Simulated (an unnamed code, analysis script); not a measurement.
## EuMg2Sb2: magnetic anisotropy by several levels

Aim: the energy of EuMg2Sb2 against the direction of its moments, and how it hangs on mesh and method.

Program: the unnamed code. Level of theory: PBE with U = 6 eV on Eu f, PAW set soft_2. Results are calculated unless marked as measured.

**What experiment says.**

“A-type antiferromagnetic order in semiconducting EuMg2Sb2 single crystals” (2022, arxiv:2204.05261) reports for EuMg2Sb2, trigonal CaAl2Si2-type, by isothermal magnetization up to 5.5 T (flux-grown single crystal, 1.8 K): moment (saturation moment per Eu, both field directions) 7 ± 0.5 μB [field-induced saturation moment above the critical fields, not the zero-field ordered …].

This account leaves out most program logs.

## Step 1: The starting structure

It takes space group P-3m1 (No. 164, trigonal). The conventional cell has a = 4.695 Å, b = 4.695 Å, c = 7.724 Å, α = 90.00°, β = 90.00°, γ = 120.00°. Nearest to Eu lie 6 Sb at 3.34 Å. Mg has 4 Sb at 2.86 to 2.92 Å nearest. Nearest to Sb lie 4 Mg at 2.86 to 2.92 Å and 3 Eu at 3.34 Å. Farther neighbours are not listed.

## Step 2: Collinear start 1: ferro +

The order that a run ends on hangs on its start, so several orders are typed, some in doubled cells, and the lowest is carried on. The program's own search can turn an unstable start over.

Input file input.yaml:

```yaml
crystal:
  lattice:
    - [4.695, 0.0, 0.0]
    - [-2.3475, 4.0659892708, 0.0]
    - [0.0, 0.0, 7.724]
  atoms:
    - { symbol: Eu, position: [0.0, 0.0, 0.0], spin: 7.0 }
    - { symbol: Mg, position: [0.3333333333, 0.6666666667, 0.6308] }
    - { symbol: Mg, position: [0.6666666667, 0.3333333333, 0.3692] }
    - { symbol: Sb, position: [0.6666666667, 0.3333333333, 0.7471] }
    - { symbol: Sb, position: [0.3333333333, 0.6666666667, 0.2529] }
magnetization:
  spin_polarized: true
kpoints:
  mp_grid: { grid: [8, 8, 4] }
hamiltonian:
  xc: pbe
  hubbard: { sites: [{ species: Eu, l: f, u_eff: 6.0 }] }
scf:
  occupations: { method: fermi_dirac, width: 0.05 }
  max_iter: 120
  convergence: { dr2_threshold: 1.0e-08 }
output:
  write_density: true
  write_potential: true
  elf: true
  volumetric_format: npy
```

Command:

```sh
$ dft run input.yaml --threads 2 --pin off --max-ram 8192MiB --backend cpu --events-out ev --progress --plain --runs-dir out
```

It took 31 s on 2 threads of Arm Neoverse V2, shared host; peak memory 0.69 GiB.

It ends ferromagnetic, with 6.94 μB on the largest site.

## Step 3: Collinear start 2: antiferro q=(0,1/2,0) +-

A self-consistent run from these starting moments shows which magnetic state they lead to.

input.yaml, the sections that differ from step 2:

```yaml
crystal:
  lattice:
    - [4.695, 0.0, 0.0]
    - [-4.695, 8.1319785416, 0.0]
    - [0.0, 0.0, 7.724]
  atoms:
    - { symbol: Eu, position: [0.0, 0.0, 0.0], spin: 7.0 }
    - { symbol: Eu, position: [0.0, 0.5, 0.0], spin: -7.0 }
    - { symbol: Mg, position: [0.3333333333, 0.3333333334, 0.6308] }
    - { symbol: Mg, position: [0.3333333333, 0.8333333333, 0.6308] }
    - { symbol: Mg, position: [0.6666666667, 0.1666666666, 0.3692] }
    - { symbol: Mg, position: [0.6666666667, 0.6666666666, 0.3692] }
    - { symbol: Sb, position: [0.6666666667, 0.1666666666, 0.7471] }
    - { symbol: Sb, position: [0.6666666667, 0.6666666666, 0.7471] }
    - { symbol: Sb, position: [0.3333333333, 0.3333333334, 0.2529] }
    - { symbol: Sb, position: [0.3333333333, 0.8333333333, 0.2529] }
kpoints:
  mp_grid: { grid: [8, 4, 4] }
# magnetization, hamiltonian, scf: as in step 2
# output: removed
```

It took 3 min on 2 threads; peak memory 2 GiB; 5.9 min of CPU time.

It ends antiferromagnetic, with 6.95 μB on the largest site.

## Step 4: Which start is lowest

```tsv
typed order	atoms	final state	energy (meV/atom)	largest moment (μB)
ferro +	5	ferromagnetic	0.00	6.94
antiferro q=(0,1/2,0) +-	10	antiferromagnetic	0.00	6.95
```

The session goes on from the lowest state with moments found, typed ferro +.

Spin moment in the atom's sphere by atom:

```tsv
atom	spin moment in the atom's sphere (μB)
Eu1	6.94
Mg2	-0.01
Mg3	-0.01
Sb4	-0.02
Sb5	-0.02
```

Tables count atoms from 1; parts of the log count from 0.

The folder named start holds the saved collinear state.

## Step 5: Moments along [001], mesh 5×5×3

Spin–orbit coupling ties the moments to the lattice. One self-consistent run is made for each direction, alike in all else, and the energies are subtracted.

Input file input.yaml:

```yaml
crystal:
  lattice:
    - [4.695, 0.0, 0.0]
    - [-2.3475, 4.0659892708, 0.0]
    - [0.0, 0.0, 7.724]
  atoms:
    - { symbol: Eu, position: [0.0, 0.0, 0.0], spin: 6.94, spin_axis: [0.0, 0.0, 1.0] }
    - { symbol: Mg, position: [0.3333333333, 0.6666666667, 0.6308] }
    - { symbol: Mg, position: [0.6666666667, 0.3333333333, 0.3692] }
    - { symbol: Sb, position: [0.6666666667, 0.3333333333, 0.7471] }
    - { symbol: Sb, position: [0.3333333333, 0.6666666667, 0.2529] }
kpoints:
  mp_grid: { grid: [5, 5, 3] }
hamiltonian:
  xc: pbe
  hubbard: { sites: [{ species: Eu, l: f, u_eff: 6.0 }] }
scf:
  occupations: { method: fermi_dirac, width: 0.05 }
  max_iter: 120
  convergence: { dr2_threshold: 1.0e-08 }
basis:
  ecutwfc: 420.0
magnetization:
  noncollinear: true
  spin_orbit: true
output:
  hubbard: { sites: [{ species: Eu, l: f }] }
  write_density: true
  write_potential: true
  elf: true
  volumetric_format: npy
checkpoint:
  read: start
  write: ck
  compress: false
  write_wavefunctions: false
  write_every: 100000
```

It took 42 s on 2 threads; peak memory 1.1 GiB; 82 s of CPU time.

It ends ferromagnetic, with 6.90 μB on the largest site. The orbital moment of Eu no. 1 has a size of 0.014 μB.

Orbital moment of the d or f shell by atom:

```tsv
atom	x (μB)	y (μB)	z (μB)	size
Eu1	0.0000	0.0000	0.0140	0.0140
```

## Step 6: Moments along [100], mesh 5×5×3

input.yaml, as its differences from that of step 5:

```diff
@@ -6,3 +6,3 @@
   atoms:
-    - { symbol: Eu, position: [0.0, 0.0, 0.0], spin: 6.94, spin_axis: [0.0, 0.0, 1.0] }
+    - { symbol: Eu, position: [0.0, 0.0, 0.0], spin: 6.94, spin_axis: [1.0, 0.0, 0.0] }
     - { symbol: Mg, position: [0.3333333333, 0.6666666667, 0.6308] }
@@ -27,6 +27,2 @@
   hubbard: { sites: [{ species: Eu, l: f }] }
-  write_density: true
-  write_potential: true
-  elf: true
-  volumetric_format: npy
 checkpoint:
```

The job ended after 74 s (2 threads; peak memory 1.4 GiB).

It ends ferromagnetic, with 6.90 μB on the largest site. The orbital moment of Eu no. 1 has a size of 0.014 μB.

## Step 7: Moments along [120], mesh 5×5×3

input.yaml, as its differences from that of step 6:

```diff
@@ -6,3 +6,3 @@
   atoms:
-    - { symbol: Eu, position: [0.0, 0.0, 0.0], spin: 6.94, spin_axis: [1.0, 0.0, 0.0] }
+    - { symbol: Eu, position: [0.0, 0.0, 0.0], spin: 6.94, spin_axis: [0.0, 1.0, 0.0] }
     - { symbol: Mg, position: [0.3333333333, 0.6666666667, 0.6308] }
```

Run time: 73 s. Hardware: 2 threads; peak memory 1.4 GiB.

It ends ferromagnetic, with 6.90 μB on the largest site. The orbital moment of Eu no. 1 has a size of 0.014 μB.

## Step 8: Moments along [001], mesh 7×7×4

The anisotropy is a small difference of large sums over k, so the mesh is changed to 7×7×4.

input.yaml, as its differences from that of step 7:

```diff
@@ -6,3 +6,3 @@
   atoms:
-    - { symbol: Eu, position: [0.0, 0.0, 0.0], spin: 6.94, spin_axis: [0.0, 1.0, 0.0] }
+    - { symbol: Eu, position: [0.0, 0.0, 0.0], spin: 6.94, spin_axis: [0.0, 0.0, 1.0] }
     - { symbol: Mg, position: [0.3333333333, 0.6666666667, 0.6308] }
@@ -12,3 +12,3 @@
 kpoints:
-  mp_grid: { grid: [5, 5, 3] }
+  mp_grid: { grid: [7, 7, 4] }
 hamiltonian:
```

Wall time 84 s (2 threads); peak memory 1.5 GiB.

It ends ferromagnetic, with 6.90 μB on the largest site. The orbital moment of Eu no. 1 has a size of 0.014 μB.

## Step 9: Force theorem on 7×7×4

The force theorem adds spin–orbit coupling to the states of one collinear run, with charge and longitudinal magnetisation frozen, and gives all directions at once.

input.yaml, the sections that differ from step 8:

```yaml
crystal:
  lattice:
    - [4.695, 0.0, 0.0]
    - [-2.3475, 4.0659892708, 0.0]
    - [0.0, 0.0, 7.724]
  atoms:
    - { symbol: Eu, position: [0.0, 0.0, 0.0], spin: 6.94 }
    - { symbol: Mg, position: [0.3333333333, 0.6666666667, 0.6308] }
    - { symbol: Mg, position: [0.6666666667, 0.3333333333, 0.3692] }
    - { symbol: Sb, position: [0.6666666667, 0.3333333333, 0.7471] }
    - { symbol: Sb, position: [0.3333333333, 0.6666666667, 0.2529] }
magnetization:
  spin_polarized: true
output:
  eigenstates:
    nscf_kmesh: { grid: [7, 7, 4] }
    top_band: c67
    magnetocrystalline_anisotropy: { directions: [[0.0, 0.0, 1.0], [1.0, 0.0, 0.0], [0.0, 1.0, 0.0]] }
checkpoint:
  read: start
# kpoints, hamiltonian, scf, basis: as in step 8
```

The job ended after 84 s (2 threads; peak memory 0.84 GiB).

magnetocrystalline_anisotropy.tsv:

```text
# direction_x	direction_y	direction_z	energy_mev	energy_tetrahedra_mev	beyond_first_order_mev	atom_0_mev	atom_1_mev	atom_2_mev	atom_3_mev	atom_4_mev	orbital_0_along_direction_mub	orbital_1_along_direction_mub	orbital_2_along_direction_mub	orbital_3_along_direction_mub	orbital_4_along_direction_mub
# format = dft-magnetocrystalline-anisotropy/3
# nscf_kmesh_grid = 7 7 4
# nscf_kmesh_shift = 0 0 0
# n_bands = 101
# occupation_method = fermi_dirac
# smearing_width_ev = 0.05
# xc_rung = gga
# a1_ang = 4.695 0 0
# a2_ang = -2.3475 4.06599 0
# a3_ang = 0 0 7.724
# atom = 0 Eu 0 0 0
# atom = 1 Mg 0.333333 0.666667 0.6308
# atom = 2 Mg 0.666667 0.333333 0.3692
# atom = 3 Sb 0.666667 0.333333 0.7471
# atom = 4 Sb 0.333333 0.666667 0.2529
# kernel_functional = own
# kernel_scale = 1.01429
# goldstone_residual = 0.0228475
# bands_end_over_fermi_ev = 25.9273
# easy_direction_run = 1
# easy_direction_tetrahedra = 1
0	0	1	0	0	0.100074	0	0	0	0	0	0.000666496	0.000282772	0.000282772	-0.000311452	-0.000311452
1	0	0	-0.0778947	-0.0760646	0.0999469	-0.0582533	-0.000100894	-0.000100894	-0.00882117	-0.00882118	0.000329542	0.000403243	0.000403243	-0.000512998	-0.000512998
0	1	0	-0.0778927	-0.0760629	0.099945	-0.0582484	-0.000100902	-0.000100902	-0.00882144	-0.00882144	0.000329575	0.00040324	0.00040324	-0.000512983	-0.000512983
```

The spin–orbit runs not shown (2) differ from those above in the direction alone.

## Step 10: Side runs that gave no result

| changed | outcome |
| --- | --- |
| crystal.lattice | cut off at the time limit |

## Step 11: Levels side by side

Directions (Cartesian, up to a sign that does not matter): [001] = (0, 0, 1); [100] = (1, 0, 0); [120] = (0, 1, 0).

Energies by direction:

```tsv
method	basis	mesh	smearing (eV)	E [001] (meV/cell)	E [100] (meV/cell)	E [120] (meV/cell)	cost of the runs that converged (core minutes)
self-consistent	PAW	5x5x3	0.05	0	-0.1019	-0.1019	6.195
self-consistent	PAW	7x7x4	0.05	0	-0.0979	-0.0979	15.23
force theorem	PAW	7x7x4	0.05	0	-0.0779	-0.0779	2.763
```

Atoms are numbered from 1 in the order of the input (the log counts from 0); those that repeat these sizes, with either sign, are left out. Spin and orbital moments of the d and f shells:

```tsv
method	basis	mesh	direction	atom	shell spin along it (μB)	orbital moment along it (μB)
self-consistent	PAW	5x5x3	[001]	Eu no. 1	6.937	0.014
self-consistent	PAW	5x5x3	[100]	Eu no. 1	6.936	0.014
self-consistent	PAW	5x5x3	[120]	Eu no. 1	6.936	0.014
self-consistent	PAW	7x7x4	[001]	Eu no. 1	6.936	0.014
self-consistent	PAW	7x7x4	[100]	Eu no. 1	6.936	0.014
self-consistent	PAW	7x7x4	[120]	Eu no. 1	6.936	0.014
```

## Step 12: Summary of results

| Quantity | Value |
| --- | --- |
| easy direction among those tried, spin–orbit part | [100] and [120] (alike) |
| hardest less easiest direction, mesh 7x7x4 | 0.0979 meV a cell of 5 atoms |
| orbital moment of Eu no. 1 along its axis, moments [100] | 0.014 μB |

What this shows: The easy direction among those tried is [100] and [120], by 0.0979 meV a cell against the hardest one tried, on the mesh 7x7x4. All levels agree on the spin–orbit part's easy direction. E([100]) − E([001]) runs from -0.102 to -0.0779 meV over the levels, while their cost spans 2.8 to 15 core minutes. On the mesh 7x7x4 the force theorem gives 0.0779 meV for E([001]) − E([100]) where self-consistent runs give 0.0979, at 0.18 times their cost. The size of the anisotropy is not settled between the levels. The program marks its force-theorem result as in doubt. On Eu no. 1 the orbital moment's part along the typed axis, for moments [100], is parallel to the spin, 0.20 % of it. The computed spin is that inside the atom's sphere, and the spin state or order of the run can differ from the sample's. Where the measured value is a saturation moment an atom, the cell's net moment is the closer match: 7 μB a magnetic atom. Under a U each direction can settle in its own orbital filling, and a small difference of fillings would enter these energies unseen. Only a few collinear orders of small cells were compared at the start, and the real order can be another. Magnetic dipole terms are not in these energies. Point dipoles of the size of the site spins, for a spherical sample, add -0.095 meV for «[100]» and -0.095 meV for «[120]» against «[001]», which leaves the lowest direction as it is.

Calculation against experiment:

```
        quantity  measured  spin moment (collinear run)  spin plus orbital moment (spin–orbit run)
moment (Eu) (μB)         7                6.94 (-0.8 %)                              6.91 (-1.3 %)
```

Measured values from arxiv:2204.05261 (2022).

Verdict: For the moment, of the levels listed nearest comes spin moment (collinear run) (-0.8 %) and farthest spin plus orbital moment (spin–orbit run) (-1.3 %). No cell relaxation is part of this session.

[Logs and program files are shortened in this print: banners, set-up blocks, solver, clock and traceback lines can be left out without a mark of their own.]

[Logs are printed without paths, hosts, clocks, repeated set-up lines and the standing remarks that a program may print on its own settings, such as how far it seeks lower states.]

[Hosts, paths, dates, database ids (printed as entryN), source tags and the programs' standing remarks are cut or masked in the printed files.]
